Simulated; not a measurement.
The band gap in a series of structures.

Cell A: a sheet of composition BH2N, 4 atoms, hexagonal cell of 2.58 Å (5.8 Å²), symmetry P3m1, 2.7 Å thick under 16 Å of vacuum, in-plane vectors relaxed; planes from bottom to top: H | N | B | H, its two faces unlike (dipole correction applied); a model cell; spin state with PBE: run without spin, k-point mesh 18×18×1.
```
BH2N
1.0
    2.58341     0.00000     0.00000
   -1.29171     2.23730     0.00000
    0.00000     0.00000    18.72000
B N H
1 1 2
Direct
  0.33333   0.66667   0.50946
  0.66667   0.33333   0.48190
  0.33333   0.66667   0.57343
  0.66667   0.33333   0.42666
```

Cell B: a slab of composition B3H6N3, 12 atoms, hexagonal cell of 2.59 Å (5.8 Å²), symmetry P3m1, 11.7 Å thick under 17 Å of vacuum, in-plane vectors held at the given values, so it may be strained; planes from bottom to top: (H | N | B | H) × 3, its two faces unlike (dipole correction applied); a model cell; spin state with PBE: run without spin, k-point mesh 13×13×1.
```
CELL_PARAMETERS angstrom
      2.59000     0.00000     0.00000
     -1.29500     2.24301     0.00000
      0.00000     0.00000    28.56000
ATOMIC_POSITIONS crystal
  B  0.33333 0.66667 0.34973
  N  0.66667 0.33333 0.33200
  H  0.33333 0.66667 0.39197
  H  0.66667 0.33333 0.29578
  B  0.33333 0.66667 0.50602
  N  0.66667 0.33333 0.48829
  H  0.33333 0.66667 0.54824
  H  0.66667 0.33333 0.45219
  B  0.33333 0.66667 0.66259
  N  0.66667 0.33333 0.64401
  H  0.33333 0.66667 0.70449
  H  0.66667 0.33333 0.60791
```

Computed with an electronic-structure code (plane waves, PAW), the program's default PAW set, cutoff 420 eV. The structures are at rest with PBE+D3(BJ), within the held lattices; other levels are single points on them. Neutral cells; Fermi-Dirac smearing of at most 0.05 eV in the solids, energies taken to zero width. The lattices are those relaxed with PBE+D3(BJ) or held as stated, so at other levels the solids can be strained. The structures are the rest points that the relaxations reached, not proven lowest. Values are for these cell sizes. A dispersion term ran beside these levels; it doesn't touch the electrons. Gaps are highest filled to lowest empty Kohn-Sham level on the run's k-point mesh, states of defects and surfaces included; edges off the mesh make the true gap smaller, and under 0.08 eV counts as none.

Question: Give the band gap (eV) at the level PBE, cell by cell.

Answer: 
```tsv
cell	PBE
A	2.85
B	none
```

With PBE the value of A exceeds that of B by 2.85 eV.

The program is an electronic-structure code.
